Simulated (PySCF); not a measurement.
Gas-phase reaction: 4 SiH₃Cl + SiO₂ + HOCl → 5 SiH₂Cl + 3 OH

Energies from PySCF, thermal terms from the rigid-rotor harmonic-oscillator model, ideal gas at 1 bar. † marks an energy on the PBE0/def2-TZVP geometry and frequencies. CCSD(T) freezes the core. Open shells (unrestricted): SiH₂Cl (multiplicity 2), OH (multiplicity 2, electronic degeneracy 4); the rest are closed-shell singlets. Spin-orbit splitting is ignored; it lowers the true energy and changes the entropy of OH. B3LYP is the form with VWN-RPA correlation. SiH₂Cl: computed as isolated molecules; such fragments, hydroxides, amides, oligomers or adducts are transient or little studied in the gas. CCSD(T) isn't extrapolated to the basis-set limit; its ΔH°(298 K) is 1042.9 kJ in def2-SVP and 1125.1 kJ in def2-TZVPP. The harmonic model lacks anharmonicity and excited electronic states, which grow with temperature; levels with a mode under 35 cm⁻¹ are left out. Warning, large T1 diagnostic: SiO₂ (CCSD(T)/def2-SVP†, CCSD(T)/def2-TZVPP†).

ΔH° and ΔS° at 298 K: B3LYP/def2-TZVP† 1092 kJ, 392 J/K; BLYP/def2-TZVP† 1128 kJ, 392 J/K; CCSD(T)/def2-SVP† 1043 kJ, 392 J/K; CCSD(T)/def2-TZVPP† 1125 kJ, 392 J/K.

With the heat capacities included, give log10 K (1 bar) at 500, 600, 1200, 1400, 2500 K from B3LYP/def2-TZVP†, BLYP/def2-TZVP†, CCSD(T)/def2-SVP†, CCSD(T)/def2-TZVPP†.


| T (K) | B3LYP/def2-TZVP† | BLYP/def2-TZVP† | CCSD(T)/def2-SVP† | CCSD(T)/def2-TZVPP† |
|---|---|---|---|---|
| 500 | -93.4 | -97.2 | -88.3 | -96.9 |
| 600 | -74.3 | -77.4 | -70.0 | -77.2 |
| 1200 | -26.6 | -28.1 | -24.4 | -28.0 |
| 1400 | -19.8 | -21.1 | -18.0 | -21.0 |
| 2500 | -2.1 | -2.9 | -1.1 | -2.8 |
